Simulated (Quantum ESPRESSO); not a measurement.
Quantum ESPRESSO run on CaPb₃ (P1, 4 atoms in the cell): self-consistent single point

Level of theory: PBEsol, GBRV 1.5 ultrasoft (PBESOL) pseudopotentials (plane waves; Quantum ESPRESSO).

Input as run:

```fortran
&control
  calculation = 'scf'
  prefix = 'pwscf'
  outdir = './out'
  pseudo_dir = './'
  verbosity = 'high'
  tprnfor = .true.
  tstress = .true.
/
&system
  ibrav = 0
  nat = 4
  ntyp = 2
  ecutwfc = 40
  ecutrho = 200
  occupations = 'smearing'
  smearing = 'gauss'
  degauss = 0.0147
/
&electrons
  conv_thr = 1.0d-9
  mixing_beta = 0.4
/
ATOMIC_SPECIES
Ca    40.0780  ca_pbesol_v1.uspp.F.UPF
Pb   207.2000  pb_pbesol_v1.uspp.F.UPF
CELL_PARAMETERS angstrom
   4.8910000000     0.0000000000     0.0000000000
   0.0000000000     4.8910000000     0.0000000000
   0.0000000000     0.0000000000     4.8910000000
ATOMIC_POSITIONS alat
Ca   -0.0101860000    0.0046320000   -0.0046710000
Pb    0.0029330000    0.4881280000    0.5050120000
Pb    0.4931370000    0.0154790000    0.4942660000
Pb    0.5141160000    0.4917610000    0.0053930000
K_POINTS automatic
5 5 5  0 0 0
```

Output, abridged:

```
     G-vector sticks info
     --------------------
     sticks:   dense  smooth     PW     G-vecs:    dense   smooth      PW
     Sum        1353    1093    305                37561    27081    4139

     bravais-lattice index     =            0
     lattice parameter (alat)  =       9.2427  a.u.
     unit-cell volume          =     789.5681 (a.u.)^3
     number of atoms/cell      =            4
     number of atomic types    =            2
     number of electrons       =        52.00
     number of Kohn-Sham states=           31
     kinetic-energy cutoff     =      40.0000  Ry
     charge density cutoff     =     200.0000  Ry
     scf convergence threshold =      1.0E-09
     mixing beta               =       0.4000
     number of iterations used =            8  plain     mixing
     Exchange-correlation= SLA  PW   PSX  PSC
                           (   1   4  10   8   0   0   0)

     crystal axes: (cart. coord. in units of alat)
               a(1) = (   1.000000   0.000000   0.000000 )
               a(2) = (   0.000000   1.000000   0.000000 )
               a(3) = (   0.000000   0.000000   1.000000 )

     reciprocal axes: (cart. coord. in units 2 pi/alat)
               b(1) = (  1.000000  0.000000  0.000000 )
               b(2) = (  0.000000  1.000000  0.000000 )
               b(3) = (  0.000000  0.000000  1.000000 )

     ./ca_pbesol_v1.uspp.F.UPF
     Pseudo is Ultrasoft + core correction, Zval = 10.0
     Using radial grid of  845 points,  6 beta functions with:
     Q(r) pseudized with  8 coefficients,  rinner =    1.500   1.500   1.500
                                                       1.500   1.500

     ./pb_pbesol_v1.uspp.F.UPF
     Pseudo is Ultrasoft + core correction, Zval = 14.0
     Using radial grid of  899 points,  6 beta functions with:
     Q(r) pseudized with  6 coefficients,  rinner =    1.000   1.000   1.000
   [... lines left out ...]
         3        Pb     tau(   3) = (   0.4931370   0.0154790   0.4942660  )
         4        Pb     tau(   4) = (   0.5141160   0.4917610   0.0053930  )

   Crystallographic axes

     site n.     atom                  positions (cryst. coord.)
         1        Ca     tau(   1) = ( -0.0101860  0.0046320 -0.0046710  )
         2        Pb     tau(   2) = (  0.0029330  0.4881280  0.5050120  )
         3        Pb     tau(   3) = (  0.4931370  0.0154790  0.4942660  )
         4        Pb     tau(   4) = (  0.5141160  0.4917610  0.0053930  )

     number of k points=    63  Gaussian smearing, width (Ry)=  0.0147
                       cart. coord. in units 2pi/alat
        k(    1) = (   0.0000000   0.0000000   0.0000000), wk =   0.0160000
        k(    2) = (   0.0000000   0.0000000   0.2000000), wk =   0.0320000
        k(    3) = (   0.0000000   0.0000000   0.4000000), wk =   0.0320000
   [... 60 lines left out ...]

     Dense  grid:    37561 G-vectors     FFT dimensions: (  45,  45,  45)

     Smooth grid:    27081 G-vectors     FFT dimensions: (  40,  40,  40)

     Initial potential from superposition of free atoms

     starting charge      51.9885, renormalised to      52.0000

     negative rho (up, down):  4.717E-02 0.000E+00
     Self-consistent Calculation

     iteration #  1     ecut=    40.00 Ry     beta= 0.40
     Davidson diagonalization with overlap

---- Real-time Memory Report at c_bands before calling an iterative solver
           165 MiB given to the printing process from OS
           132 MiB allocation reported by mallinfo(arena+hblkhd)
------------------
     ethr =  1.00E-02,  avg # of iterations =  2.0

     Threshold (ethr) on eigenvalues was too large:
     Diagonalizing with lowered threshold

     Davidson diagonalization with overlap

---- Real-time Memory Report at c_bands before calling an iterative solver
           271 MiB given to the printing process from OS
           140 MiB allocation reported by mallinfo(arena+hblkhd)
------------------
     ethr =  5.84E-05,  avg # of iterations =  5.5

     negative rho (up, down):  4.759E-02 0.000E+00

     total energy              =    -566.59988139 Ry
     estimated scf accuracy    <       0.03321574 Ry

     iteration #  2     ecut=    40.00 Ry     beta= 0.40
     Davidson diagonalization with overlap

   [... lines left out ...]
     estimated scf accuracy    <       0.00070891 Ry

   [... 5 blocks of this kind left out ...]

     iteration #  9     ecut=    40.00 Ry     beta= 0.40
     Davidson diagonalization with overlap

---- Real-time Memory Report at c_bands before calling an iterative solver
           281 MiB given to the printing process from OS
           151 MiB allocation reported by mallinfo(arena+hblkhd)
------------------
     ethr =  2.82E-11,  avg # of iterations =  5.6

     negative rho (up, down):  4.986E-02 0.000E+00

     total energy              =    -566.60745153 Ry
     estimated scf accuracy    <          1.7E-09 Ry

     iteration # 10     ecut=    40.00 Ry     beta= 0.40
     Davidson diagonalization with overlap

---- Real-time Memory Report at c_bands before calling an iterative solver
           282 MiB given to the printing process from OS
           151 MiB allocation reported by mallinfo(arena+hblkhd)
------------------
     ethr =  3.35E-12,  avg # of iterations =  6.6

     negative rho (up, down):  4.986E-02 0.000E+00
     End of self-consistent calculation

          k = 0.0000 0.0000 0.0000 (  3407 PWs)   bands (ev):

   -30.6410 -11.7496 -11.7481 -11.7473  -6.3731  -6.3721  -6.3678  -6.3518
    -6.2156  -6.2107  -6.1144  -6.1105  -6.1062  -6.0474  -6.0448  -5.9326
    -5.9063  -5.9052  -5.9027  -0.5482   3.9732   3.9880   8.0598   8.0679
     8.0879  12.4161  12.7190  12.7968  12.8220  13.1849  13.2214

     occupation numbers
     1.0000   1.0000   1.0000   1.0000   1.0000   1.0000   1.0000   1.0000
     1.0000   1.0000   1.0000   1.0000   1.0000   1.0000   1.0000   1.0000
     1.0000   1.0000   1.0000   1.0000   1.0000   1.0000   1.0000   1.0000
     1.0000   0.0000   0.0000   0.0000   0.0000   0.0000   0.0000

          k = 0.0000 0.0000 0.2000 (  3379 PWs)   bands (ev):

   -30.6409 -11.7527 -11.7501 -11.7481  -6.3677  -6.3344  -6.3314  -6.3206
    -6.2091  -6.1873  -6.1218  -6.1107  -6.1026  -6.0703  -6.0440  -5.9574
    -5.9506  -5.9455  -5.9026  -0.3065   3.1868   4.0629   8.2579   8.2979
     8.7425  11.1278  11.8121  11.8412  13.0302  13.3447  13.3926

     occupation numbers
     1.0000   1.0000   1.0000   1.0000   1.0000   1.0000   1.0000   1.0000
     1.0000   1.0000   1.0000   1.0000   1.0000   1.0000   1.0000   1.0000
     1.0000   1.0000   1.0000   1.0000   1.0000   1.0000   1.0000   1.0000
     1.0000   0.0002   0.0000   0.0000   0.0000   0.0000   0.0000

   [... 61 blocks of this kind left out ...]

     the Fermi energy is    10.6308 ev

!    total energy              =    -566.60745154 Ry
     estimated scf accuracy    <          9.2E-11 Ry
     smearing contrib. (-TS)   =      -0.00468115 Ry
     internal energy E=F+TS    =    -566.60277039 Ry

     The total energy is F=E-TS. E is the sum of the following terms:
     one-electron contribution =    -123.78489321 Ry
     hartree contribution      =      96.09603783 Ry
     xc contribution           =    -201.01834636 Ry
     ewald contribution        =    -337.89556865 Ry

     convergence has been achieved in  10 iterations

     negative rho (up, down):  4.986E-02 0.000E+00

     Forces acting on atoms (cartesian axes, Ry/au):

     atom    1 type  1   force =     0.00766875   -0.01021057    0.00192848
     atom    2 type  2   force =     0.00093432    0.00572242   -0.00329854
     atom    3 type  2   force =    -0.00049866   -0.00011499    0.00064327
     atom    4 type  2   force =    -0.00810441    0.00460314    0.00072679

     Total force =     0.017302     Total SCF correction =     0.000032

     negative rho (up, down):  4.986E-02 0.000E+00
          total   stress  (Ry/bohr**3)                   (kbar)     P=       -3.55
  -0.00002784  -0.00001125  -0.00000220           -4.10       -1.66       -0.32
  -0.00001125  -0.00001782  -0.00000641           -1.66       -2.62       -0.94
  -0.00000220  -0.00000641  -0.00002668           -0.32       -0.94       -3.92

   JOB DONE.
```

The run converged in 10 iterations.

The starting cell comes from a database of published, mostly measured structures (it also holds non-ambient and calculated ones), without a prior relaxation at this level. Its atoms were displaced at random from the sites of space group no. 221.

Cost on one core of a shared machine: roughly 4 min.
